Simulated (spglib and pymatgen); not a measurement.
## Ti$_{3}$In in P6₃/mmc

Space group P6₃/mmc (No. 194); a = b = 5.903 Å, c = 4.774 Å, α = β = 90.00°, γ = 120.00°

```json
[
 {"atom": "Ti", "site": "6h", "symmetry": "mm2", "x": "0.1652", "y": "0.3304", "z": "0.2500"},
 {"atom": "In", "site": "2d", "symmetry": "-6m2", "x": "0.6667", "y": "0.3333", "z": "0.2500"}
]
```

**Question.** Expand the sites to the full conventional cell.

**Answer.** 8 atoms, in fractional coordinates:

| atom | x | y | z |
|---|---|---|---|
| Ti | 0.1652 | 0.3304 | 0.2500 |
| Ti | 0.1652 | 0.8348 | 0.2500 |
| Ti | 0.3304 | 0.1652 | 0.7500 |
| Ti | 0.6696 | 0.8348 | 0.2500 |
| Ti | 0.8348 | 0.1652 | 0.7500 |
| Ti | 0.8348 | 0.6696 | 0.7500 |
| In | 0.3333 | 0.6667 | 0.7500 |
| In | 0.6667 | 0.3333 | 0.2500 |

The structure is the DFT-relaxed one (GGA, GGA+U or r2SCAN) of Materials Project entry mp-866046. By spglib and pymatgen, symprec 0.01 Å.
